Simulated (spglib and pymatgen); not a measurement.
## NiS$_{2}$ structure problem

The cell below is in an arbitrary setting: basis, origin, orientation and order of atoms are not standard.

```xyz
6
Lattice="0.0000 0.0000 -3.5642 4.6123 0.0000 0.0000 0.0000 -5.7034 0.0000" Properties=species:S:1:pos:R:3 pbc="T T T"
Ni     3.9829    -4.7879    -2.1925
Ni     1.6767    -1.9362    -0.4103
S      3.1550    -1.3090    -2.1925
S      0.1985    -2.5635    -2.1925
S      2.5046    -4.1607    -0.4103
S      0.8488    -5.4152    -0.4103
```

Task: Find the space group, the conventional cell and the occupied Wyckoff positions.

Result: Orthorhombic, point group mmm, Pearson symbol oP6; the primitive cell holds 6 atoms. Sites, in one of the equivalent choices of origin:

Space group Pnnm (No. 58); a = 4.612 Å, b = 5.703 Å, c = 3.564 Å, α = 90.00°, β = 90.00°, γ = 90.00°

| atom | site | symmetry | x | y | z |
|---|---|---|---|---|---|
| Ni | 2a | ..2/m | 0.0000 | 0.0000 | 0.0000 |
| S | 4g | ..m | 0.1795 | 0.3900 | 0.0000 |

Coordinates from mp-849059 of the Materials Project (computed, not measured). Analysis: spglib and pymatgen, 0.01 Å.
